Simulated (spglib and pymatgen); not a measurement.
## ScIn3 in Pm-3m

Space group Pm-3m (No. 221); a = b = c = 4.4957 Å, α = β = γ = 90.00°

```json
[
 {"atom": "Sc", "site": "1a", "symmetry": "m-3m", "x": "0.0000", "y": "0.0000", "z": "0.0000"},
 {"atom": "In", "site": "3c", "symmetry": "4/mm.m", "x": "0.0000", "y": "0.5000", "z": "0.5000"}
]
```

In a 2×2×2 supercell of the conventional cell, repeated periodically, the In atom at (0.0000, 0.5000, 0.5000) of the first cell is replaced by Y; no atom relaxes.

### Question
Give the symmetry of the changed crystal and its independent sites.

### Answer
Tetragonal, point group 4/mmm (order 16, from 48), Pearson symbol tP32. (No energy is implied.) Sites in one of the equivalent settings:

Space group P4/mmm (No. 123); a = b = c = 8.991 Å, α = β = γ = 90.00°

```tsv
atom	site	symmetry	x	y	z
Sc	4j	m.2m	0.2500	0.2500	0.0000
Sc	4k	m.2m	0.2500	0.2500	0.5000
Y	1a	4/mmm	0.0000	0.0000	0.0000
In	2f	mmm.	0.0000	0.5000	0.0000
In	1c	4/mmm	0.5000	0.5000	0.0000
In	1b	4/mmm	0.0000	0.0000	0.5000
In	2e	mmm.	0.0000	0.5000	0.5000
In	1d	4/mmm	0.5000	0.5000	0.5000
In	8s	.m.	0.0000	0.2500	0.2500
In	8t	.m.	0.2500	0.5000	0.2500
```

The structure is the DFT-relaxed one (GGA, GGA+U or r2SCAN) of Materials Project entry mp-20539. Worked out with spglib and pymatgen to 0.01 Å.
